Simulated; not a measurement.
All values below come from frozen-core CCSD(T)/cc-pVTZ // r2SCAN-D4/def2-TZVP run with an electronic-structure code.

Input for the program:
```yaml
crystal:
  periodic: [false, false, false]
  atoms:
    - { symbol: O, position_ang: [-1.004105, -1.327025, -0.946257] }
    - { symbol: C, position_ang: [-0.776398, -0.635237, 0.013353] }
    - { symbol: C, position_ang: [-0.015006, 0.660296, -0.055882] }
    - { symbol: S, position_ang: [1.561334, 0.420628, 0.828448] }
    - { symbol: H, position_ang: [-1.075037, -0.940943, 1.040062] }
    - { symbol: H, position_ang: [-0.535473, 1.443401, 0.501726] }
    - { symbol: H, position_ang: [0.14223, 0.973073, -1.087678] }
    - { symbol: H, position_ang: [2.033361, -0.531323, 0.004021] }
basis:
  gaussian: { orbitals: cc-pVTZ }
correlation:
  method: ccsd_t
```

Output:

```
Functional definition: HF
1036 factors; integrals over basis functions are off by at most 9.5e-4 eV
mean field evaluation 1: about -14977.0363 eV, gradient 3.6e1 eV
mean field evaluation 2: about -14977.2790 eV, gradient 3.6e1 eV
mean field evaluation 4: about -14980.2588 eV, gradient 4.2e0 eV
mean field evaluation 8: about -14980.3451 eV, gradient 5.1e-1 eV
mean field evaluation 16: about -14980.3473 eV, gradient 1.3e-6 eV
mean field -14980.34730813 eV, -550.5176095296 hartree, gradient 1.3e-6 eV, S^2 0.000000; 0 other end points of the search recorded, 0 dependent functions left out
8 core orbitals not correlated
reference -14980.34730813 eV, -550.5176095296 hartree; 12, 12 occupied and 160, 160 virtual orbitals, 1036 factors
second order -20.05076245 eV of doubles, -0.00000000 eV of singles
cycle   1  -20.25327158 eV  change   -2.0e-1 eV  update   1.1e-1
cycle   2  -20.78805212 eV  change   -5.3e-1 eV  update   3.4e-2
cycle   3  -20.92721074 eV  change   -1.4e-1 eV  update   1.8e-2
cycle   4  -20.91528161 eV  change    1.2e-2 eV  update   4.4e-3
cycle   5  -20.91487874 eV  change    4.0e-4 eV  update   2.1e-3
cycle   6  -20.91571230 eV  change   -8.3e-4 eV  update   6.8e-4
cycle   7  -20.91542919 eV  change    2.8e-4 eV  update   2.8e-4
cycle   8  -20.91538063 eV  change    4.9e-5 eV  update   8.3e-5
cycle   9  -20.91540349 eV  change   -2.3e-5 eV  update   3.4e-5
cycle  10  -20.91539797 eV  change    5.5e-6 eV  update   1.4e-5
perturbative correction -0.92944702 eV, -0.0341565479 hartree
Total energy: -15002.19215312 eV, -551.3203927760 hartree
```

Cost: around 60 core-seconds (rough).
